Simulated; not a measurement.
**Quick settings and what they miss: Hf2Cd (P1, 3 atoms in the cell)**

Self-consistent single point.

```
CELL_PARAMETERS angstrom
     -1.53124     1.53124     6.88326
      1.53124    -1.53124     6.88326
      1.53124     1.53124    -6.88326
ATOMIC_POSITIONS crystal
  Hf 0.67459 0.67543 0.00192
  Hf 0.32537 0.32197 0.99608
  Cd 0.00004 0.00259 0.00199
```

Method: PBEsol, PAW files made with PBE (plane waves).

Base settings: basis.ecutwfc = 420 eV; kpoints.mp_grid.grid = 8 8 11; hamiltonian.xc = pbesol; hamiltonian.pseudopotentials = {kind: paw} (the program's default PAW files); scf.occupations.method = cold; scf.occupations.width = 0.136 eV.

Tight run (finer mesh or higher cutoff; not a proven limit): basis.ecutwfc: 420 eV → 590 eV; kpoints.mp_grid.grid: 8 8 11 → 11 11 15; scf.convergence.dr2_threshold: default (1e-07 eV) → 1e-09 eV. It gave Fermi level (on the code's own zero) 17.21 eV; pressure -1.71 GPa; largest force (vector length) 0.413 eV/Å.

Quick runs, as changes from the base:
- A: the base itself
- B: basis.ecutwfc: 420 eV → 335 eV; kpoints.mp_grid.grid: 8 8 11 → 2 2 2; scf.convergence.dr2_threshold: default (1e-07 eV) → 0.0001 eV
- C: basis.ecutwfc: 420 eV → 335 eV; kpoints.mp_grid.grid: 8 8 11 → 6 6 6
- D: basis.ecutwfc: 420 eV → 210 eV; kpoints.mp_grid.grid: 8 8 11 → 4 4 4
- E: basis.ecutwfc: 420 eV → 295 eV; kpoints.mp_grid.grid: 8 8 11 → 4 4 4; hamiltonian.xc: pbesol → lda; scf.occupations.width: 0.136 eV → 0.2 eV [LDA (PW92)]
- F: basis.ecutwfc: 420 eV → 295 eV; kpoints.mp_grid.grid: 8 8 11 → 8 8 8; scf.convergence.dr2_threshold: default (1e-07 eV) → 0.0001 eV

Energies are extrapolated to zero smearing width, which holds to low order in the width alone.

Dashes: energy of E, another energy zero.

† marks runs with another functional, U, potentials or spin treatment: their distance from the tight run is not a convergence error alone.

The count of work is k-points × plane waves × bands × iterations; it is no time. 

Pressures in the table are the program's without its Pulay estimate, at a fixed set of plane waves; the tight run's value above holds the estimate.

The starting cell comes from a database of computed structures (which also holds hypothetical and non-ambient phases and stackings), without a prior relaxation at this level. Its atoms were displaced at random from the sites of space group no. 139.

```csv
run,energy less tight (meV/atom),pressure less tight (GPa),largest miss in a force vector (eV/Å),count of work / tight
A,0.4,-0.04,0.006,0.19
B,-266.6,-5.43,0.821,0.0026
C,22.2,-0.60,0.037,0.043
D,3782.4,-146.63,0.030,0.0051
E†,–,-12.02,0.019,0.010
F,90.3,-7.54,0.057,0.055
```

Among the runs at the tight run's level, the energy misses run from 0.4 to 3782.4 meV/atom.

Keys are those of the program.
